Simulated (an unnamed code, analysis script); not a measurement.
**Turning one moment of Fe: two constants from two angles**

One moment of Fe, with its lattice images, was turned under a lock. Fix two constants from two angles, and predict a withheld one.

Calculated with the unnamed code; LDA, PAW set soft_1 (files made for PBE).

The database entry behind the starting cell differs from later determinations by our own check (an axis about 0.7 % long against later determinations), so it need not match the best structure at ambient conditions.

## Step 1: Set-up

The structure is cubic, space group Im-3m (No. 229). The conventional cell has a = 2.886 Å, b = 2.886 Å, c = 2.886 Å, α = 90.00°, β = 90.00°, γ = 90.00°. Nearest to Fe lie 8 Fe at 2.50 Å.

The cell of this run holds 2 atoms, 2 of them with a starting moment; values «a cell» refer to the cell of the run in question.

## Step 2: One of the runs

The input, input.yaml:

```yaml
crystal:
  lattice:
    - [-1.443, 1.443, 1.443]
    - [1.443, -1.443, 1.443]
    - [2.886, 2.886, -2.886]
  atoms:
    - { symbol: Fe, position: [0.0, 0.0, 0.0], spin: 2.01, spin_axis: [0.0, 0.0, 1.0] }
    - { symbol: Fe, position: [0.0, 0.0, 0.5], spin: 2.01, spin_axis: [0.0, 0.0, -1.0] }
kpoints:
  mp_grid: { grid: [20, 20, 10] }
hamiltonian:
  xc: lda
  pseudopotentials: { kind: paw, paw: { folder: soft_1 }, xc_functional: pbe }
scf:
  occupations: { method: fermi_dirac, width: 0.05 }
  max_iter: 120
  convergence: { dr2_threshold: 1.0e-08 }
  lower_state_search: "off"
basis:
  ecutwfc: 420.0
magnetization:
  noncollinear: true
magnetic_configurations:
  lock: { kind: ray, floor_fraction: 0.25 }
  seed: rotate
  angular_fan:
    site: 1
    rotation_axis: [0, 1, 0]
    angles_deg: [0, 30, 60, 90, 135, 180]
```

The run is started by

```bash
$ dft run input.yaml --threads 4 --pin off --max-ram 8192MiB --backend cpu --events-out ev --progress --plain --runs-dir out
```

Numbers of over 12 decimals in the logs are rounded to 6 here.

The program printed:

```text
Engine: dft, x86_64-unknown-linux-gnu
Pseudopotentials: kind: paw
Pseudopotential: Fe, paw, valence charge 16, recommended cutoff 420 eV (normal), soft_1/Fe.paw
Functional definition: SPW92
  exchange = slater_x
  correlation = pw_c
Crystal: 2 atoms, lattice volume = 24.037 Å³
Basis set: ecut = 420 eV, 459 PW (Γ)
[...]
fan1.60                  converged      -8839.3084703                  -119.456     6.34e-4       9.39e-2      1    0     2
  fan1.90                  converged      -8839.4192838                  -230.029     6.66e-4       9.46e-2      1    0     2
  fan1.135                 converged      -8839.5537880                  -364.574     7.52e-4       5.45e-2      1    0     2
  fan1.180                 converged      -8839.6022982                  -413.165    2.78e-16      5.56e-16      0    0     8
[key lines of the parts left out:]
SCF converged after 12 iterations
Magnetization: |M| = 0.0000 μB,  M = (-0.0000, +0.0000, +0.0000) μB
Free energy (F): -8839.189133 eV
Fermi energy:    17.064616 eV
```

Wall time 25 min (4 threads of Intel Xeon at 2.70GHz, shared host); peak memory 3.2 GiB; 1.6 h of CPU time.

## Step 3: The energies

The batch turns atom 1 of the input (counted from 0, Fe) about y, from the antiferromagnetic reference. Energies are those of the cell, corrected to the locked directions.

| angle θ (°) | E (meV) | turned moment (μB) |
| --- | --- | --- |
| 0 | 0.00 | 2.010 |
| 30 | ? | 2.049 |
| 60 | -119.46 | 2.139 |
| 90 | -230.03 | 2.213 |
| 135 | -364.57 | 2.260 |
| 180 | -413.16 | 2.268 |

Wanted: E at 30°.

## Step 4: Two constants

A bilinear term goes as cos θ and a biquadratic one as cos²θ, so E(θ) = A (1 − cos θ) + B sin²θ. At 180° the sine vanishes: A = E(180°)/2 = -413.16/2 = -206.580 meV. At 90°, E = A + B, so B = -230.03 − (-206.580) = -23.450 meV.

| θ (°) | from A and B (meV) | computed (meV) |
| --- | --- | --- |
| 60 | -120.88 | -119.46 |
| 135 | -364.38 | -364.57 |

At 30°: -206.580 × 0.1340 + (-23.450) × 0.2500 = -33.54 meV.

## Step 5: What came out

- A: -207 meV
- B: -23.4 meV
- predicted at 30°: -33.5 meV
- computed at 30°: -32.7 meV

The two constants predict -33.54 meV, and the batch gave -32.67 meV. |B| is 11 % of |A|, so a Heisenberg term alone is not enough. A < 0: the reversed state lies lower than the reference. With two magnetic atoms a cell and E = −Σ J e·e over ordered pairs, A = 2 s J_sum with s = -1 for the reference, so the couplings of one atom to all images of the other sum to 103 meV. Couplings of the turned atom to its own images don't enter, and spin–orbit coupling is switched off. The collinear run carried on was not the lowest order. The moment changes along the turn, so A and B also hold that change. Energies are free energies at a smearing of 0.05 eV, and with partly filled levels differences shift, at times strongly, as the smearing goes to zero. In doubt: the program's search for lower states was switched off, so a lower magnetic state than those reached may exist.

[Logs and program files are shortened in this print: banners, set-up blocks, solver, clock and traceback lines can be left out without a mark of their own.]

[Logs are printed without paths, hosts, clocks, repeated set-up lines and the standing remarks that a program may print on its own settings, such as how far it seeks lower states.]

[Hosts, paths, dates, database ids (printed as entryN), source tags and the programs' standing remarks are cut or masked in the printed files.]
